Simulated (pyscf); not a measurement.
9 silicon, germanium or tin steps of one kind (four-centre exchange, closed-shell): barrier in eV, from the separated reactants or the lowest minimum found. Optimised with ωB97X-D3(BJ)/def2-SVP in PySCF. Functionals in def2-TZVP; the last column is ωB97M-D3(BJ)/def2-TZVP. Rows were drawn at random from the steps of this kind and element class whose saddle was verified and whose references are stable.

```json
[
 {"step": "H₃Si–SiH(SiH₃)–SiH₃ + H₂O → HO–SiH₂–SiH(SiH₃)–SiH₃ + H₂", "PBE": "1.38", "M06-2X": "1.54", "B3LYP-D3(BJ)": "1.54", "ωB97M-D3(BJ)": "1.51"},
 {"step": "H₃C–CH₂–N(SiH₃)–CH₂–CH₃ + H₂O -> H₃C–CH₂–N(CH₂–CH₃)–SiH₂–OH + H₂", "PBE": "1.12", "M06-2X": "1.33", "B3LYP-D3(BJ)": "1.34", "ωB97M-D3(BJ)": "1.30"},
 {"step": "H₃C–SiH(Cl)–Cl + H₂ -> CH₄ + Cl–SiH₂–Cl", "PBE": "2.68", "M06-2X": "3.12", "B3LYP-D3(BJ)": "3.02", "ωB97M-D3(BJ)": "3.03"},
 {"step": "H₂N–SiH₂–NH₂ + HI → H₂N–SiH(NH₂)–I + H₂", "PBE": "0.70", "M06-2X": "0.76", "B3LYP-D3(BJ)": "0.82", "ωB97M-D3(BJ)": "0.91"},
 {"step": "H₂N–Si(Cl)(Cl)–Cl + SiH₄ → H₃Si–NH–Si(Cl)(Cl)–Cl + H₂", "PBE": "1.90", "M06-2X": "2.10", "B3LYP-D3(BJ)": "2.04", "ωB97M-D3(BJ)": "2.08"},
 {"step": "H₃C–SnH₃ + NH₃ -> CH₄ + H₂N–SnH₃", "PBE": "1.75", "M06-2X": "1.84", "B3LYP-D3(BJ)": "1.92", "ωB97M-D3(BJ)": "2.00"},
 {"step": "H₃Si–NH–SiH₃ + H₂O -> HO–SiH₃ + H₂N–SiH₃", "PBE": "0.80", "M06-2X": "0.99", "B3LYP-D3(BJ)": "0.99", "ωB97M-D3(BJ)": "0.99"},
 {"step": "H₃Si–SiH₂–SiH₂–SiH₃ + HCl → H₃Si–SiH₂–SiH(SiH₃)–Cl + H₂", "PBE": "1.18", "M06-2X": "1.22", "B3LYP-D3(BJ)": "1.24", "ωB97M-D3(BJ)": "1.30"},
 {"step": "H₃Si–O–AsH₂ + SiH₄ → AsH₃ + H₃Si–O–SiH₃", "PBE": "1.03", "M06-2X": "1.23", "B3LYP-D3(BJ)": "1.17", "ωB97M-D3(BJ)": "1.26"}
]
```

Differences from the last column (eV): PBE: mean -0.20, median -0.19, mean size 0.20, lower in 9 of 9; M06-2X: mean -0.03, median 0.00, mean size 0.06, lower in 4 of 9; B3LYP-D3(BJ): mean -0.03, median -0.04, mean size 0.05, lower in 6 of 9. PBE is closest for row 8 (0.12 eV apart) and farthest for row 3 (0.35 eV). PBE, r²SCAN and M06-2X carry no added dispersion term. The last column is a level with limits of its own. Each barrier is that of the saddle found. Elements up to Kr have no core potential and no relativistic terms here. Elements past Kr carry the def2 core potentials, without spin-orbit coupling.
